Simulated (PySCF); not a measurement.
Isomers of CH5BSi. Gas-phase values, no solvent. One relaxed conformer stands for each flexible species; it need not be the lowest. Strings in code marks are SMILES.

Computed with B3LYP-D3(BJ)/def2-TZVP run with PySCF. B3LYP has the VWN-RPA correlation part, as in Gaussian. 

```
species           dipole moment (D)  LUMO (eV)  HOMO–LUMO gap (eV)
----------------  -----------------  ---------  ------------------
`B=[SiH]C`                     1.16      -2.76                2.53
`BC=[SiH2]`                       –      -2.52                4.67
`C1[SiH2]B1`                   0.92      -1.62                5.12
`B[SiH]=C`                        –      -3.13                3.51
`CB=[SiH2]`                    2.51      -2.34                3.10
`[H]/B=C\[SiH3]`               1.00      -1.64                5.17
`[SiH3]B=C`                    0.41      -2.13                4.40
```
